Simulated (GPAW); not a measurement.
Input and output of a self-consistent single point for SrTe (Fm-3m, 2 atoms in the cell) (GPAW).

Method of the run: PBE, GPAW PAW datasets PBE (gpaw-data 1.0.1) (plane waves; GPAW).

```xyz
2
Lattice="0.0000 3.3360 3.3360 3.3360 0.0000 3.3360 3.3360 3.3360 0.0000" Properties=species:S:1:pos:R:3 pbc="T T T"
Sr     0.0000     0.0000     0.0000
Te     3.3360     3.3360     3.3360
```

Reference input (self-consistent single point, DFT PBE, plane waves, GPAW PAW datasets PBE (gpaw-data 1.0.1)): mode = pw; ecut = 600 eV; xc = PBE; kpts = 9 9 9; mesh shift (steps) = 0 0 0; occupations.name = fermi-dirac; occupations.width = 0.01 eV; nbands = -4; convergence.bands = -2; symmetry.symmorphic = false; symmetry.tolerance = 0.0005; maxiter = 120. This run's input differs from it in these lines:

```diff
@@ -14,3 +14,3 @@
             xc='PBE',
-            kpts=(9, 9, 9),
+            kpts={'size': (6, 6, 6), 'gamma': True},
             occupations={'name': 'fermi-dirac', 'width': 0.01},
```

The program printed (abridged):

```
     iter     time        total  log10-change:
                         energy   eigst   dens
iter:   1 --:--:--    -8.376704   +1.60
iter:   2 --:--:--    -8.392684   +0.09  -1.20
iter:   3 --:--:--    -8.342941   -0.36  -1.23
iter:   4 --:--:--    -8.358523   -0.71  -1.41
iter:   5 --:--:--    -8.363233   -1.04  -1.65
iter:   6 --:--:--    -8.363337c  -1.50  -2.69
iter:   7 --:--:--    -8.363358c  -1.58  -3.05
iter:   8 --:--:--    -8.363298c  -1.67  -2.82
iter:   9 --:--:--    -8.363305c  -1.37  -3.30
iter:  10 --:--:--    -8.363303c  -1.72  -3.47
iter:  11 --:--:--    -8.363302c  -2.16  -3.50
iter:  12 --:--:--    -8.363302c  -2.44  -3.94
iter:  13 --:--:--    -8.363302c  -2.57  -4.34c
iter:  14 --:--:--    -8.363302c  -2.32  -4.23c
iter:  15 --:--:--    -8.363302c  -2.71  -4.30c
iter:  16 --:--:--    -8.363302c  -3.21  -4.24c
iter:  17 --:--:--    -8.363302c  -3.80  -4.33c
   [... 7 lines left out ...]
iter:  25 --:--:--    -8.363302c  -6.40  -5.21c
iter:  26 --:--:--    -8.363302c  -6.67  -5.34c
iter:  27 --:--:--    -8.363302c  -6.65  -5.51c
iter:  28 --:--:--    -8.363302c  -7.11  -6.45c
iter:  29 --:--:--    -8.363302c  -7.56c -6.74c
Converged after 29 iterations.

Dipole moment: (-0.000000, -0.000000, -0.000000) |e|*Ang

Energy contributions relative to reference atoms: (reference = -271287.453442)

Kinetic:        +13.662241
Potential:      -12.088262
External:        +0.000000
XC:              -9.944258
Entropy (-ST):   -0.000000
Local:           +0.006977
SIC:             +0.000000
--------------------------
Free energy:     -8.363302
Extrapolated:    -8.363302

Showing only first 2 kpts
 Kpt  Band  Eigenvalues  Occupancy
  0     6      4.14085    2.00000
  0     7      4.14085    2.00000
  0     8      6.98889    0.00000
  0     9      7.46134    0.00000

  1     6      3.84611    2.00000
  1     7      3.84611    2.00000
  1     8      6.91117    0.00000
  1     9      7.69104    0.00000

Fermi level: 5.21352

Gap: 1.750 eV
Transition (v -> c):
   [... lines left out ...]
Direct/indirect transitions are different
Direct gap: 2.484 eV
Transition at: (s=0, k=12, n=7, [0.50, 0.50, 0.00])
Energy (eV): -8.363302

Forces in eV/Ang:
  0 Sr    0.00000    0.00000   -0.00000
  1 Te    0.00000   -0.00000   -0.00000

Stress tensor:
    -0.005084    -0.000000    -0.000000
    -0.000000    -0.005084    -0.000000
    -0.000000    -0.000000    -0.005084
Stress (GPa, Voigt): [-0.8146 -0.8146 -0.8146 -0.     -0.     -0.    ]
```

The run converged in 29 iterations. GPAW prints stress with tension positive. Against the reference run the free energy is nearly the same (within 1 meV/atom), the pressure stays at 0.81 GPa and the gap on the mesh goes from 1.783 to 1.750 eV.

The starting cell has typed, rounded lattice constants, without a prior relaxation at this level. Its lattice was rescaled by a random factor within 2.5 % of one. Spin-orbit coupling is off.
